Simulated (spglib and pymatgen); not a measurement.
## Gd$_{2}$GeMoO$_{8}$ in I-4

Space group I-4 (No. 82); a = 5.196 Å, b = 5.196 Å, c = 11.297 Å, α = 90.00°, β = 90.00°, γ = 90.00°

```tsv
atom	site	symmetry	x	y	z
Gd	2c	-4..	0.0000	0.5000	0.2500
Gd	2b	-4..	0.0000	0.0000	0.5000
Ge	2d	-4..	0.5000	0.0000	0.2500
Mo	2a	-4..	0.0000	0.0000	0.0000
O	8g	1	0.3361	0.2429	0.1646
O	8g	1	0.1531	0.7413	0.0810
```

Q: Generate every atomic position in the conventional cell.

A: 24 atoms, in fractional coordinates:

```
atom       x       y       z
----  ------  ------  ------
Gd    0.0000  0.5000  0.2500
Gd    0.5000  0.0000  0.7500
Gd    0.0000  0.0000  0.5000
Gd    0.5000  0.5000  0.0000
Ge    0.0000  0.5000  0.7500
Ge    0.5000  0.0000  0.2500
Mo    0.0000  0.0000  0.0000
Mo    0.5000  0.5000  0.5000
O     0.1639  0.2571  0.6646
O     0.2429  0.6639  0.8354
O     0.2571  0.8361  0.3354
O     0.3361  0.2429  0.1646
O     0.6639  0.7571  0.1646
O     0.7429  0.1639  0.3354
O     0.7571  0.3361  0.8354
O     0.8361  0.7429  0.6646
O     0.1531  0.7413  0.0810
O     0.2413  0.3469  0.4190
O     0.2587  0.1531  0.9190
O     0.3469  0.7587  0.5810
O     0.6531  0.2413  0.5810
O     0.7413  0.8469  0.9190
O     0.7587  0.6531  0.4190
O     0.8469  0.2587  0.0810
```

Coordinates from mp-1224706 of the Materials Project (computed, not measured). (spglib and pymatgen; tolerance 0.01 Å.)
